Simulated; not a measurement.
Input (RPA@PBE/def2-TZVPP):

Input for the program:
```yaml
crystal:
  periodic: [false, false, false]
  atoms:
    - {symbol: Re, position_ang: [-0.03436136, 0.00771160, -0.01817723]}
    - {symbol: O, position_ang: [-1.25378778, -1.18403839, -0.00053777]}
    - {symbol: O, position_ang: [-0.23220673, 1.51753490, -0.78555640]}
    - {symbol: F, position_ang: [1.60722872, -0.36070468, 0.85022731]}
basis:
  gaussian:
    orbitals: def2-TZVPP
hamiltonian:
  xc: pbe
magnetization: {spin_polarized: true, initial_magnetization: 2}
correlation: {method: rpa, electrons: outside_noble_gas}
```

Output:

```
Functional definition: PBE
integrals: 0.17 GiB planned
1011 factors; integrals over basis functions are off by at most 7.6e-4 eV
mean field: 0.54 GiB planned
mean field evaluation 1: about -8923.4929 eV, gradient 7.5e1 eV
mean field evaluation 2: about -8923.4899 eV, gradient 7.5e1 eV
mean field evaluation 4: about -8930.9058 eV, gradient 5.6e1 eV
mean field evaluation 8: about -8941.6541 eV, gradient 8.9e-1 eV
mean field evaluation 16: about -8941.6561 eV, gradient 3.9e-4 eV
mean field evaluation 32: about -8940.0979 eV, gradient 2.6e-6 eV
mean field evaluation 64: about -8908.1143 eV, gradient 3.7e1 eV
mean field -8941.65607849 eV, -328.5998000125 hartree, gradient 2.6e-6 eV, S^2 2.007956; 3 other end points of the search recorded, 0 dependent functions left out
7 core orbitals not correlated
reference -8891.44120588 eV, -326.7544374809 hartree; 14, 12 occupied and 128, 130 virtual orbitals, 1011 factors
Total energy: -8931.14152882 eV, -328.2133974389 hartree
```

This is an excited triplet: at this geometry the singlet lies 0.31 eV lower at wB97M-V/def2-TZVPD.
